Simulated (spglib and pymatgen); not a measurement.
Space group I4₁md (No. 109); a = b = 4.1750 Å, c = 14.5871 Å, α = β = γ = 90.00°

```json
[
 {"atom": "Ce", "site": "4a", "symmetry": "2mm.", "x": "0.0000", "y": "0.0000", "z": "0.2509"},
 {"atom": "Si", "site": "4a", "symmetry": "2mm.", "x": "0.0000", "y": "0.0000", "z": "0.8311"},
 {"atom": "Pt", "site": "4a", "symmetry": "2mm.", "x": "0.0000", "y": "0.0000", "z": "0.6642"}
]
```

### Question
List all atoms of the conventional cell.

### Answer
12 atoms, in fractional coordinates:

| atom | x | y | z |
|---|---|---|---|
| Ce | 0.0000 | 0.0000 | 0.2509 |
| Ce | 0.0000 | 0.5000 | 0.5009 |
| Ce | 0.5000 | 0.0000 | 0.0009 |
| Ce | 0.5000 | 0.5000 | 0.7509 |
| Si | 0.0000 | 0.0000 | 0.8311 |
| Si | 0.0000 | 0.5000 | 0.0811 |
| Si | 0.5000 | 0.0000 | 0.5811 |
| Si | 0.5000 | 0.5000 | 0.3311 |
| Pt | 0.0000 | 0.0000 | 0.6642 |
| Pt | 0.0000 | 0.5000 | 0.9142 |
| Pt | 0.5000 | 0.0000 | 0.4142 |
| Pt | 0.5000 | 0.5000 | 0.1642 |

The structure is the DFT-relaxed one (GGA, GGA+U or r2SCAN) of Materials Project entry mp-1072580. (spglib and pymatgen; tolerance 0.01 Å.)
